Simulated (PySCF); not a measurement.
Gas-phase reaction: 2 GeH3 + 3 CH2CF2 ⇌ 2 GeH3F + 2 CH3 + 4 CF

Energies from PySCF, thermal terms from the rigid-rotor harmonic-oscillator model, ideal gas at 1 bar. † marks an energy on the PBE0/def2-TZVP geometry and frequencies; other levels use their own. MP2 freezes the core. Open shells (unrestricted): GeH3 (multiplicity 2), CH3 (multiplicity 2), CF (multiplicity 2, electronic degeneracy 4); the rest are closed-shell singlets. Spin-orbit splitting is ignored; it lowers the true energy and changes the entropy of CF. B3LYP is the form with VWN-RPA correlation. Ge: all electrons, no relativistic terms. GeH3: computed as isolated molecules; such fragments, hydroxides, amides, oligomers or adducts are transient or little studied in the gas. MP2 isn't extrapolated to the basis-set limit; its ΔH°(298 K) is 1495.3 kJ in def2-SVP and 1472.0 kJ in def2-TZVPP. The harmonic model lacks anharmonicity and excited electronic states, which grow with temperature; levels with a mode under 35 cm⁻¹ are left out.

ΔH° and ΔS° at 298 K: B3LYP/def2-TZVP† 1383 kJ, 492 J/K; HF/def2-TZVP† 982 kJ, 492 J/K; MP2/def2-TZVPP† 1472 kJ, 492 J/K; PBE0/def2-QZVP† 1475 kJ, 492 J/K; PBE0/def2-SVP† 1566 kJ, 492 J/K; PBE0/def2-TZVP 1480 kJ, 492 J/K.

### Question
With the heat capacities included, give log10 K (1 bar) at 1200, 1600, 1800, 2000, 2500 K from B3LYP/def2-TZVP†, HF/def2-TZVP†, MP2/def2-TZVPP†, PBE0/def2-QZVP†, PBE0/def2-SVP†, PBE0/def2-TZVP.

### Answer
```json
[
 {"T (K)": "1200", "B3LYP/def2-TZVP†": "-34.0", "HF/def2-TZVP†": "-16.6", "MP2/def2-TZVPP†": "-37.9", "PBE0/def2-QZVP†": "-38.0", "PBE0/def2-SVP†": "-42.0", "PBE0/def2-TZVP": "-38.3"},
 {"T (K)": "1600", "B3LYP/def2-TZVP†": "-19.1", "HF/def2-TZVP†": "-6.0", "MP2/def2-TZVPP†": "-22.0", "PBE0/def2-QZVP†": "-22.0", "PBE0/def2-SVP†": "-25.0", "PBE0/def2-TZVP": "-22.2"},
 {"T (K)": "1800", "B3LYP/def2-TZVP†": "-14.1", "HF/def2-TZVP†": "-2.4", "MP2/def2-TZVPP†": "-16.7", "PBE0/def2-QZVP†": "-16.7", "PBE0/def2-SVP†": "-19.4", "PBE0/def2-TZVP": "-16.9"},
 {"T (K)": "2000", "B3LYP/def2-TZVP†": "-10.1", "HF/def2-TZVP†": "0.3", "MP2/def2-TZVPP†": "-12.4", "PBE0/def2-QZVP†": "-12.5", "PBE0/def2-SVP†": "-14.9", "PBE0/def2-TZVP": "-12.7"},
 {"T (K)": "2500", "B3LYP/def2-TZVP†": "-3.1", "HF/def2-TZVP†": "5.3", "MP2/def2-TZVPP†": "-4.9", "PBE0/def2-QZVP†": "-5.0", "PBE0/def2-SVP†": "-6.9", "PBE0/def2-TZVP": "-5.1"}
]
```
